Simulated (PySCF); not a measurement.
Gas-phase reaction: N₂H₂ + 2 NH₃ + 4 SiH₃ ⇌ 4 H₃SiNH₂

Computed with PySCF (xtb for GFN2) and rigid-rotor harmonic-oscillator thermochemistry at 1 bar. † marks an energy on the PBE0/def2-TZVP geometry and frequencies; other levels use their own. MP2 and CCSD(T) freeze the core. 6-31G* has spherical d functions here. Open shells (unrestricted): SiH₃ (multiplicity 2); the rest are closed-shell singlets. GFN2 has no spin-polarisation term. B3LYP is the form with VWN-RPA correlation. H₃SiNH₂: computed as isolated molecules; such fragments, hydroxides, amides, oligomers or adducts are transient or little studied in the gas. MP2 isn't extrapolated to the basis-set limit. CCSD(T) isn't extrapolated to the basis-set limit.

```json
[
 {"level": "B3LYP/6-31G*", "ΔH°(298 K), kJ": "-979"},
 {"level": "BLYP/def2-TZVP†", "ΔH°(298 K), kJ": "-974"},
 {"level": "CCSD(T)/def2-SVP†", "ΔH°(298 K), kJ": "…"},
 {"level": "GFN2-xTB", "ΔH°(298 K), kJ": "…"},
 {"level": "MP2/def2-TZVPP†", "ΔH°(298 K), kJ": "-1102"},
 {"level": "ωB97X-V/def2-TZVP†", "ΔH°(298 K), kJ": "…"}
]
```

### Question
Fill in the missing entries.

### Answer

- CCSD(T)/def2-SVP†, ΔH°(298 K), kJ: -967
- GFN2-xTB, ΔH°(298 K), kJ: -1229
- ωB97X-V/def2-TZVP†, ΔH°(298 K), kJ: -1100
